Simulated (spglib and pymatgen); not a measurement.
Simulated powder pattern, Cu Kα, λ = 1.54184 Å (kinematic, ideal powder, no thermal factors, no anomalous dispersion; the 14 strongest lines at most, above 1 %, up to 2θ = 90°):

```tsv
2θ (°)	I/Imax (%)
14.43	100
26.70	74
28.01	25
32.77	99
35.97	35
43.51	20
46.32	37
47.73	34
48.77	29
57.89	19
65.99	12
77.17	16
79.27	15
86.91	12
```

Q: Which structure gives this pattern?
A) LiTbS2, R-3m, hexagonal axes (No. 166), a = b = 3.9204 Å, c = 18.4194 Å, α = β = 90.00°, γ = 120.00°
B) NaTbS2, R-3m, hexagonal axes (No. 166), a = b = 3.9893 Å, c = 19.7808 Å, α = β = 90.00°, γ = 120.00°
C) LiTbO2, Pnma (No. 62), a = 11.2118 Å, b = 3.3849 Å, c = 5.2724 Å, α = β = γ = 90.00°
D) RbTbS2, R-3m, hexagonal axes (No. 166), a = b = 4.0800 Å, c = 22.9675 Å, α = β = 90.00°, γ = 120.00°

A: A, LiTbS2, R-3m, hexagonal axes (No. 166), a = b = 3.9204 Å, c = 18.4194 Å, α = β = 90.00°, γ = 120.00°

Other candidates: NaTbS2, DFT-relaxed, Materials Project mp-999126; RbTbS2, DFT-relaxed, Materials Project mp-9365; LiTbO2, DFT-relaxed, Materials Project mp-7137.

Coordinates from mp-1222297 of the Materials Project (computed, not measured). Worked out with spglib and pymatgen to 0.01 Å.
